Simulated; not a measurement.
A set of cells, compared by their size of the site moment on Ni.

Cell A: a sheet of composition Ni2, 2 atoms, hexagonal cell of 3.78 Å (12.4 Å²), symmetry P6/mmm, 0.0 Å thick under 16 Å of vacuum, in-plane vectors relaxed; planes from bottom to top: Ni2, all atoms in one plane; a model cell; spin state with PBE: parallel moments, net moment 1.8 μB a cell, k-point mesh 18×18×1.
```xyz
2
Lattice="3.7776 0.0000 0.0000 -1.8888 3.2715 0.0000 0.0000 0.0000 16.0000" Properties=species:S:1:pos:R:3 pbc="T T T"
Ni     0.0000     2.1810     8.0000
Ni     1.8888     1.0905     8.0000
```

Cell B: a sheet of composition Ni3, 3 atoms, hexagonal cell of 4.57 Å (18.1 Å²), symmetry P6/mmm, 0.0 Å thick under 16 Å of vacuum, in-plane vectors relaxed; planes from bottom to top: Ni3, all atoms in one plane; a model cell; spin state with PBE: parallel moments, net moment 2.8 μB a cell, k-point mesh 18×18×1.
```
CELL_PARAMETERS angstrom
      4.56702     0.00000     0.00000
     -2.28351     3.95516     0.00000
      0.00000     0.00000    16.00000
ATOMIC_POSITIONS crystal
  Ni 0.50000 0.00000 0.50000
  Ni 0.00000 0.50000 0.50000
  Ni 0.50000 0.50000 0.50000
```

Cell C: a sheet of composition Ni, 1 atom, square cell of 2.26 Å (5.1 Å²), symmetry P4/mmm, 0.0 Å thick under 16 Å of vacuum, in-plane vectors relaxed; planes from bottom to top: Ni; a model cell; spin state with PBE: net moment 0.9 μB a cell, k-point mesh 26×26×1.
```yaml
crystal:
  lattice:
    - [2.26085, 0.00000, 0.00000]
    - [0.00000, 2.26085, 0.00000]
    - [0.00000, 0.00000, 16.00000]
  atoms:
    - { symbol: Ni, position: [0.00000, 0.00000, 0.50000] }
```

Cell D: a sheet of composition Ni laid out as a (111) plane of Ni (fcc, Fm-3m), 1 atom, hexagonal cell of 2.49 Å (5.4 Å²), symmetry P6/mmm, 0.0 Å thick under 16 Å of vacuum, in-plane vectors held at the crystal's; planes from bottom to top: Ni; all atoms within 0.5 Å of the crystal's sites, so no reconstruction; a model cell; spin state with PBE: net moment 0.9 μB a cell, k-point mesh 22×22×1.
```
CELL_PARAMETERS angstrom
      2.48957     0.00000     0.00000
     -1.24478     2.15603     0.00000
      0.00000     0.00000    16.00000
ATOMIC_POSITIONS crystal
  Ni 0.00000 0.00000 0.50000
```

All numbers come from an electronic-structure code, plane waves with PAW, the program's default PAW set, cutoff 420 eV, 500 eV for r2SCAN. The structures are at rest with PBE, within the held lattices; other levels are single points on them. Neutral cells; Fermi-Dirac smearing of at most 0.10 eV in the solids, energies taken to zero width. The lattices are those relaxed with PBE or held as stated, so at other levels the solids can be strained, which adds to the spread. No search over spin orders was made beyond those shown. A dispersion term ran beside these levels; it doesn't touch the electrons. Spin density integrated in a sphere around each atom; mean over the atoms, with the range where they differ.

Values (μB):

```csv
system,PBE,r2SCAN
A,0.93,1.02
B,0.97,1.11
C,0.90,1.10
D,0.94,1.05
```

With PBE the value is lowest for C and highest for B. With r2SCAN the value is lowest for A and highest for B.
